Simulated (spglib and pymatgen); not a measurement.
Tb4(Al8Pt3)3 in P-1

```cif
data_Al24Pt9Tb4
_chemical_formula_sum 'Tb4 Al24 Pt9'
_space_group_name_H-M_alt 'P-1'
_space_group_IT_number 2
_space_group_name_Hall '-P 1'
_cell_length_a 7.48753
_cell_length_b 7.48892
_cell_length_c 13.10718
_cell_angle_alpha 79.074
_cell_angle_beta 84.556
_cell_angle_gamma 60.128
loop_
_atom_site_label
_atom_site_type_symbol
_atom_site_symmetry_multiplicity
_atom_site_Wyckoff_symbol
_atom_site_fract_x
_atom_site_fract_y
_atom_site_fract_z
_atom_site_occupancy
Tb1 Tb 2 i 0.16810 0.43780 0.19190 1
Tb2 Tb 2 i 0.49860 0.76770 0.19200 1
Al1 Al 2 i 0.83370 0.48160 0.05470 1
Al2 Al 2 i 0.83250 0.02070 0.43900 1
Al3 Al 2 i 0.16660 0.35320 0.44110 1
Al4 Al 2 i 0.16540 0.61790 0.66960 1
Al5 Al 2 i 0.50690 0.05580 0.33020 1
Al6 Al 2 i 0.15960 0.73030 0.33170 1
Al7 Al 2 i 0.50030 0.14820 0.05470 1
Al8 Al 2 i 0.16690 0.81820 0.04530 1
Al9 Al 2 i 0.49950 0.31400 0.55880 1
Al10 Al 2 i 0.16400 0.10130 0.81650 1
Al11 Al 2 i 0.63150 0.30700 0.18480 1
Al12 Al 2 i 0.04090 0.10310 0.18390 1
Pt1 Pt 2 i 0.49240 0.38710 0.36160 1
Pt2 Pt 2 i 0.17150 0.17160 0.00010 1
Pt3 Pt 2 i 0.16670 0.29510 0.63830 1
Pt4 Pt 2 i 0.17440 0.04580 0.36280 1
Pt5 Pt 1 e 0.50000 0.50000 0.00000 1
```

Question: What layers does a cut along (100) meet, and what is the surface unit cell?

Answer: Surface mesh 7.489 Å × 13.107 Å, angle 100.9°, area 96.38 Å². The stacking repeats (up to a lateral shift) every 6.493 Å. Layers (atoms within 0.1 Å grouped), per mesh:

```csv
layer,height (Å),atoms,gap to next (Å)
1,0.05,Pt3 Tb Al7,0.82
2,0.87,Al,0.53
3,1.40,Al,0.82
4,2.22,Al7 Pt3 Tb,1.31
5,3.52,Al,0.85
6,4.38,Pt3 Al6 Tb2,0.85
7,5.23,Al,1.31
```

Structure: Materials Project mp-1208449, relaxed with DFT. Worked out with spglib and pymatgen to 0.01 Å.
